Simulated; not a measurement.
How far to go with the k-point mesh: MgTe (F-43m, 2 atoms in the cell)

```
CELL_PARAMETERS angstrom
      0.00000     3.22605     3.22605
      3.22605     0.00000     3.22605
      3.22605     3.22605     0.00000
ATOMIC_POSITIONS crystal
  Mg 0.00000 0.00000 0.00000
  Te 0.25000 0.25000 0.25000
```

Method of the run: LDA (PW92), default PAW files made with PBE (plane waves).

Base settings: basis.ecutwfc = 420 eV; kpoints.mp_grid.grid = 7 7 7; hamiltonian.xc = lda; hamiltonian.pseudopotentials = {kind: paw} (the program's default PAW files); scf.occupations.method = fermi_dirac; scf.occupations.width = 0.05 eV.

The second cell is the first with its lattice scaled by 0.98.

Only quantities that move along the ladder and can be compared are tabulated.

The count of work is k-points × plane waves × bands × iterations; it is no time. 

The starting cell has typed, rounded lattice constants, without a prior relaxation at this level. Its lattice was rescaled by up to half a per cent. Spin-orbit coupling is off. The program's pressure includes its estimate of the finite-basis (Pulay) stress.

| kpoints.mp_grid.grid | free energy less the last step's (meV/atom) | energy of the compressed cell less the first (meV/atom) | pressure (GPa) | gap on the mesh (eV) | count of work / last |
|---|---|---|---|---|---|
| 2 2 2 | 479.74 | 33.75 | 1.45 | 2.062 | 0.014 |
| 3 3 3 | 78.31 | 3.63 | -0.83 | 2.169 | 0.018 |
| 4 4 4 | 15.99 | -2.19 | -1.27 | 2.197 | 0.036 |
| 5 5 5 | 3.75 | -3.53 | -1.37 | 2.204 | 0.053 |
| 6 6 6 | 0.96 | -3.86 | -1.39 | 2.206 | 0.073 |
| 7 7 7 | 0.27 | -3.95 | -1.39 | 2.207 | 0.091 |
| 8 8 8 | 0.08 | -3.97 | -1.40 | 2.207 | 0.13 |
| 9 9 9 | 0.03 | -3.98 | -1.40 | 2.207 | 0.16 |
| 10 10 10 | 0.01 | -3.98 | -1.40 | 2.207 | 0.21 |
| 12 12 12 | 0.00 | -3.98 | -1.40 | 2.207 | 0.33 |
| 13 13 13 | 0.00 | -3.98 | -1.40 | 2.207 | 0.38 |
| 14 14 14 | 0.00 | -3.98 | -1.40 | 2.207 | 0.47 |
| 16 16 16 | 0.00 | -3.98 | -1.40 | 2.207 | 0.66 |
| 17 17 17 | 0.00 | -3.98 | -1.40 | 2.207 | 0.75 |
| 19 19 19 | 0.00 | -3.98 | -1.40 | 2.207 | 1.0 |

Coarsest kpoints.mp_grid.grid that holds the energy of the compressed cell less the first within 0.5 meV/atom of the last step, with all finer ones: 5 5 5, at 0.053 of the last step's count of work; the step before is off by 1.8 meV/atom.

Coarsest kpoints.mp_grid.grid that holds the pressure within 0.05 GPa of the last step, with all finer ones: 5 5 5, at 0.053 of the last step's count of work; the step before is off by 0.13 GPa.

Coarsest kpoints.mp_grid.grid that holds the free energy within 2 meV/atom of the last step, with all finer ones: 6 6 6, at 0.073 of the last step's count of work; the step before is off by 3.7 meV/atom.

The energy difference between the two cells stays within 1 meV/atom of the last step's from 5 5 5 on, the total only from 6 6 6 on: much of the error is common to both cells and cancels.

Keys are those of the program.
